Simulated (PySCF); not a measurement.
Computed with PBE0-D3(BJ)/def2-TZVP // PBE0-D3(BJ)/def2-SVP (PySCF 2.14.0). All species are isolated molecules in the gas phase. 

Reference species (SMILES): `[CH]1=Cc2cccc[c]2[AlH]1` (neutral, multiplicity 1).

| Quantity | Result |
|---|---|
| dipole moment | 0.41 D |
| HOMO | -6.47 eV |

Changed species: `CB1C=Cc2ccccc21` (E = B(C); the reference has E = [AlH]).

### Question
What does the change do to the dipole moment and HOMO?

### Answer
the dipole moment stays essentially unchanged; the HOMO increases by 0.09 eV, to -6.38 eV.
